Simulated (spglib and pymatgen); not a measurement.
**Ho3Ga8Ag3: a form to analyse**

```
CELL_PARAMETERS angstrom
     -2.18601     4.77001     6.42648
      2.18601    -4.77001     6.42648
      2.18601     4.77001    -6.42648
ATOMIC_POSITIONS crystal
  Ho 0.50000 0.50000 0.00000
  Ho 0.20420 0.20420 0.00000
  Ho 0.79580 0.79580 0.00000
  Ga 0.07693 0.35769 0.71924
  Ga 0.92307 0.64231 0.28076
  Ga 0.63845 0.35769 0.28076
  Ga 0.36155 0.64231 0.71924
  Ga 0.78831 0.15741 0.63090
  Ga 0.21169 0.84259 0.36910
  Ga 0.52651 0.15741 0.36910
  Ga 0.47349 0.84259 0.63090
  Ag 0.00000 0.50000 0.50000
  Ag 0.81130 0.00000 0.81130
  Ag 0.18870 0.00000 0.18870
```

Compute the reciprocal basis b1, b2, b3 (a_i·b_j = 2π δ_ij).

rows in 1/Å:
```
0.0000  0.6586  0.4889
1.4371  0.0000  0.4889
1.4371  0.6586  0.0000
```

Zone volume 0.9254 Å⁻³.

Reduce the Γ-centred 11×11×11 Monkhorst–Pack mesh by symmetry and time reversal: how many points are left?

216 of 1331.

The structure is the DFT-relaxed one (GGA, GGA+U or r2SCAN) of Materials Project entry mp-1104230. (spglib and pymatgen; tolerance 0.01 Å.)
